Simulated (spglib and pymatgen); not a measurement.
Simulated powder pattern, Fe Kα, λ = 1.93735 Å (kinematic, ideal powder, no thermal factors, no anomalous dispersion; the 14 strongest lines at most, above 1 %, up to 2θ = 90°):

| 2θ (°) | I/Imax (%) |
|---|---|
| 32.80 | 71 |
| 35.76 | 30 |
| 37.72 | 24 |
| 39.59 | 41 |
| 40.37 | 29 |
| 43.46 | 100 |
| 43.62 | 25 |
| 43.86 | 43 |
| 49.16 | 51 |
| 52.40 | 27 |
| 53.65 | 27 |
| 58.09 | 30 |
| 58.54 | 56 |
| 63.83 | 23 |

### Question
Pick the candidate that matches the pattern.
A. Ni6SbTe2, I4mm (No. 107), a = b = 3.8084 Å, c = 19.2424 Å, α = β = γ = 90.00°
B. ScAlNi, Amm2 (No. 38), a = 8.1862 Å, b = 5.1737 Å, c = 8.8217 Å, α = β = γ = 90.00°
C. Sc5(NiTe)2, Pnma (No. 62), a = 17.9395 Å, b = 3.9622 Å, c = 10.6555 Å, α = β = γ = 90.00°
D. NiTe6O13, R-3, hexagonal axes (No. 148), a = b = 10.1337 Å, c = 18.9523 Å, α = β = 90.00°, γ = 120.00°

### Answer
C, Sc5(NiTe)2, Pnma (No. 62), a = 17.9395 Å, b = 3.9622 Å, c = 10.6555 Å, α = β = γ = 90.00°

Other candidates: ScAlNi, DFT-relaxed, Materials Project mp-1219369; Ni6SbTe2, DFT-relaxed, Materials Project mp-1219798; NiTe6O13, DFT-relaxed, Materials Project mp-1196304.

Coordinates from mp-29769 of the Materials Project (computed, not measured). By spglib and pymatgen, symprec 0.01 Å.
